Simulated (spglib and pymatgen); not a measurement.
## YIn3 structure problem

An unreduced description of a crystal follows.

```xyz
8
Lattice="4.7859 3.8215 2.2988 3.3027 -0.7713 -5.5938 -2.1190 3.7145 -1.7633" Properties=species:S:1:pos:R:3 pbc="T T T"
In     5.1559     4.0534    -1.8940
In     3.7257     4.7624    -4.7488
In     3.5046     4.4391     0.9028
In     1.1116     2.5283    -0.2466
In    -0.3187     3.2373    -3.1013
In     2.7630     2.1427    -3.0434
Y      2.0743     5.1481    -1.9520
Y      1.3327     2.8517    -5.8982
```

Q: Determine the space group and list the independent atoms.

A: Cubic, point group m-3m, Pearson symbol cP4, Cu3Au type structure; the primitive cell holds 4 atoms. Sites, in one of the equivalent choices of origin:

Space group Pm-3m (No. 221); a = b = c = 4.626 Å, α = β = γ = 90.00°

| atom | site | symmetry | x | y | z |
|---|---|---|---|---|---|
| Y | 1a | m-3m | 0.0000 | 0.0000 | 0.0000 |
| In | 3c | 4/mm.m | 0.0000 | 0.5000 | 0.5000 |

Structure: Materials Project mp-20131, relaxed with DFT. Worked out with spglib and pymatgen to 0.01 Å.
